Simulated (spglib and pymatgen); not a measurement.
Space group Immm (No. 71); a = 3.5820 Å, b = 6.2477 Å, c = 7.5769 Å, α = β = γ = 90.00°

```csv
atom,site,symmetry,x,y,z
Mn,2a,mmm,0.0000,0.0000,0.0000
Al,2c,mmm,0.0000,0.0000,0.5000
F,4h,m2m,0.5000,0.2086,0.0000
F,4i,mm2,0.0000,0.0000,0.2654
F,2d,mmm,0.0000,0.5000,0.0000
```

Question: With the formal charges Mn +2, Al +3, F -1, give the electrostatic site potentials and the Ewald energy per formula unit.

Answer: Ewald energy -104.13 eV per MnAlF5 (-10047 kJ/mol). Potentials: Mn (2a) -20.79 V, Al (2c) -32.79 V, F (4h) 13.40 V, F (4i) 12.93 V, F (2d) 15.64 V (zero of potential: the cell average). This is the point-charge term alone, without repulsion, polarisation or covalency.

Coordinates from mp-1251981 of the Materials Project (computed, not measured). (spglib and pymatgen; tolerance 0.01 Å.)
